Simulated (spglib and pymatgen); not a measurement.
Sr₂MoO₄ structure problem

This cell was written in a non-standard basis with a shifted origin.

```cif
data_MoO4Sr2
_chemical_formula_sum 'Mo1 O4 Sr2'
_space_group_name_H-M_alt 'P 1'
_space_group_IT_number 1
_cell_length_a 12.96741
_cell_length_b 7.04402
_cell_length_c 3.89356
_cell_angle_alpha 106.044
_cell_angle_beta 90.000
_cell_angle_gamma 156.993
loop_
_space_group_symop_operation_xyz
  'x, y, z'
loop_
_atom_site_label
_atom_site_type_symbol
_atom_site_fract_x
_atom_site_fract_y
_atom_site_fract_z
_atom_site_occupancy
Mo1 Mo 0.49485 0.95635 0.00047 1
O1 O 0.99485 0.95635 0.50047 1
O2 O 0.65803 0.95635 0.00047 1
O3 O 0.49485 0.95635 0.50047 1
O4 O 0.33167 0.95635 0.00047 1
Sr1 Sr 0.14379 0.95635 0.00047 1
Sr2 Sr 0.84591 0.95635 0.00047 1
```

### Question
Reduce this cell to its standard setting and name the space group.

### Answer
Tetragonal, point group 4/mmm, Pearson symbol tI14; the primitive cell holds 7 atoms. Sites, in one of the equivalent choices of origin:

Space group I4/mmm (No. 139); a = b = 3.8936 Å, c = 12.9674 Å, α = β = γ = 90.00°

```json
[
 {"atom": "Sr", "site": "4e", "symmetry": "4mm", "x": "0.0000", "y": "0.0000", "z": "0.3511"},
 {"atom": "Mo", "site": "2a", "symmetry": "4/mmm", "x": "0.0000", "y": "0.0000", "z": "0.0000"},
 {"atom": "O", "site": "4c", "symmetry": "mmm.", "x": "0.0000", "y": "0.5000", "z": "0.0000"},
 {"atom": "O", "site": "4e", "symmetry": "4mm", "x": "0.0000", "y": "0.0000", "z": "0.1632"}
]
```

The structure is the DFT-relaxed one (GGA, GGA+U or r2SCAN) of Materials Project entry mp-19237. (spglib and pymatgen; tolerance 0.01 Å.)
